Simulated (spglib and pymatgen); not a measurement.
Simulated powder pattern, Cu Kα, λ = 1.54184 Å (kinematic, ideal powder, no thermal factors, no anomalous dispersion; the 14 strongest lines at most, above 1 %, up to 2θ = 90°):

```json
[
 {"2θ (°)": "21.96", "I/Imax (%)": "12"},
 {"2θ (°)": "25.41", "I/Imax (%)": "2.6"},
 {"2θ (°)": "36.24", "I/Imax (%)": "61"},
 {"2θ (°)": "42.78", "I/Imax (%)": "100"},
 {"2θ (°)": "44.79", "I/Imax (%)": "17"},
 {"2θ (°)": "57.29", "I/Imax (%)": "3.5"},
 {"2θ (°)": "58.92", "I/Imax (%)": "1.2"},
 {"2θ (°)": "65.20", "I/Imax (%)": "22"},
 {"2θ (°)": "69.70", "I/Imax (%)": "30"},
 {"2θ (°)": "76.94", "I/Imax (%)": "22"},
 {"2θ (°)": "81.17", "I/Imax (%)": "2.9"},
 {"2θ (°)": "88.14", "I/Imax (%)": "9.8"}
]
```

Pick the candidate that matches the pattern.
A) TmCo3P2, Pmmn, origin choice 1 (No. 59), a = 3.6534 Å, b = 10.3690 Å, c = 12.0220 Å, α = β = γ = 90.00°
B) TbIn5Co, P4/mmm (No. 123), a = b = 4.5472 Å, c = 7.4632 Å, α = β = γ = 90.00°
C) TmInCo4, F-43m (No. 216), a = b = c = 7.0101 Å, α = β = γ = 90.00°
D) Tm3InS6, P2₁2₁2 (No. 18), a = 13.2591 Å, b = 16.4996 Å, c = 3.8228 Å, α = β = γ = 90.00°

C, TmInCo4, F-43m (No. 216), a = b = c = 7.0101 Å, α = β = γ = 90.00°

Other candidates: TbIn5Co, DFT-relaxed, Materials Project mp-1206209; Tm3InS6, DFT-relaxed, Materials Project mp-1203475; TmCo3P2, DFT-relaxed, Materials Project mp-1204407.

Coordinates from mp-1207201 of the Materials Project (computed, not measured). By spglib and pymatgen, symprec 0.01 Å.
